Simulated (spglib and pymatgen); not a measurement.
# Fe2As in P4/nmm

```cif
data_As2Fe4
_chemical_formula_sum 'Fe4 As2'
_space_group_name_H-M_alt 'P4/nmm :1'
_space_group_IT_number 129
_space_group_name_Hall 'P 4ab 2ab -1ab'
_cell_length_a 3.66382
_cell_length_b 3.66382
_cell_length_c 5.80870
_cell_angle_alpha 90.000
_cell_angle_beta 90.000
_cell_angle_gamma 90.000
loop_
_space_group_symop_operation_xyz
  'x, y, z'
  '-y+1/2, x+1/2, z'
  '-x, -y, z'
  'y+1/2, -x+1/2, z'
  'x+1/2, -y+1/2, -z'
  '-y, -x, -z'
  '-x+1/2, y+1/2, -z'
  'y, x, -z'
  '-x+1/2, -y+1/2, -z'
  'y, -x, -z'
  'x+1/2, y+1/2, -z'
  '-y, x, -z'
  '-x, y, z'
  'y+1/2, x+1/2, z'
  'x, -y, z'
  '-y+1/2, -x+1/2, z'
loop_
_atom_site_label
_atom_site_type_symbol
_atom_site_symmetry_multiplicity
_atom_site_Wyckoff_symbol
_atom_site_fract_x
_atom_site_fract_y
_atom_site_fract_z
_atom_site_occupancy
Fe1 Fe 2 c 0.50000 0.00000 0.31776 1
Fe2 Fe 2 a 0.00000 0.00000 0.00000 1
As1 As 2 c 0.00000 0.50000 0.26510 1
```

### Question
How many optical modes are there at Γ, of which symmetry, and which show in IR and Raman spectra?

### Answer
Point group 4/mmm, 6 atoms in the primitive cell, 18 modes. Γ = 2A1g + B1g + 3Eg + 3A2u + 3Eu. Acoustic: A2u + Eu. IR active: 2A2u + 2Eu. Raman active: 2A1g + B1g + 3Eg. Silent: none. (Labels as in phonopy's character tables, standard setting.)

### Question
Can this crystal be polar, piezoelectric or chiral, and how many independent tensor components has it?

### Answer
Point group: 4/mmm
Centre of inversion: yes
Chiral (Sohncke) group: no
Spontaneous polarisation: forbidden
Dielectric tensor: 2 independent; non-zero ε11, ε22, ε33
Piezoelectric tensor: all zero
Elastic tensor: 6 independent; non-zero C11, C12, C13, C22, C23, C33, C44, C55, C66

(Cartesian frame: a along x, b in the xy plane; Voigt indices.)

The structure is the DFT-relaxed one (GGA, GGA+U or r2SCAN) of Materials Project entry mp-20426. By spglib and pymatgen, symprec 0.01 Å.
